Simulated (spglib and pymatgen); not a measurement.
Here is the system:

```yaml
crystal:
  lattice:
    - [7.95028, 0.00000, 0.00000]
    - [0.00000, 8.16405, 0.00000]
    - [-7.89246, 0.00000, 11.25336]
  atoms:
    - { symbol: K, position: [0.27069, 0.56969, 0.25100] }
    - { symbol: K, position: [0.72931, 0.43031, 0.74900] }
    - { symbol: K, position: [0.72931, 0.06969, 0.24900] }
    - { symbol: K, position: [0.27069, 0.93031, 0.75100] }
    - { symbol: Tc, position: [0.00000, 0.00000, 0.00000] }
    - { symbol: Tc, position: [0.00000, 0.50000, 0.50000] }
    - { symbol: I, position: [0.68200, 0.19206, 0.96272] }
    - { symbol: I, position: [0.31800, 0.80794, 0.03728] }
    - { symbol: I, position: [0.31800, 0.69206, 0.53728] }
    - { symbol: I, position: [0.68200, 0.30794, 0.46272] }
    - { symbol: I, position: [0.83171, 0.49823, 0.26068] }
    - { symbol: I, position: [0.16829, 0.50177, 0.73932] }
    - { symbol: I, position: [0.16829, 0.99823, 0.23932] }
    - { symbol: I, position: [0.83171, 0.00177, 0.76068] }
    - { symbol: I, position: [0.77932, 0.72074, 0.96837] }
    - { symbol: I, position: [0.22068, 0.27926, 0.03163] }
    - { symbol: I, position: [0.22068, 0.22074, 0.53163] }
    - { symbol: I, position: [0.77932, 0.77926, 0.46837] }
```

Q: Reduce this cell to its standard setting and name the space group.

A: Monoclinic, point group 2/m, Pearson symbol mP18; the primitive cell holds 18 atoms. Sites, in one of the equivalent choices of origin:

Space group P2₁/c (No. 14); a = 7.950 Å, b = 8.164 Å, c = 13.745 Å, α = γ = 90.00°, β = 125.04°

```
atom  site  symmetry       x       y       z
----  ----  --------  ------  ------  ------
K       4e         1  0.7293  0.0697  0.2490
Tc      2a        -1  0.0000  0.0000  0.0000
I       4e         1  0.3180  0.8079  0.0373
I       4e         1  0.1683  0.9982  0.2393
I       4e         1  0.2207  0.2207  0.5316
```

The structure is the DFT-relaxed one (GGA, GGA+U or r2SCAN) of Materials Project entry mp-573568. Worked out with spglib and pymatgen to 0.01 Å.
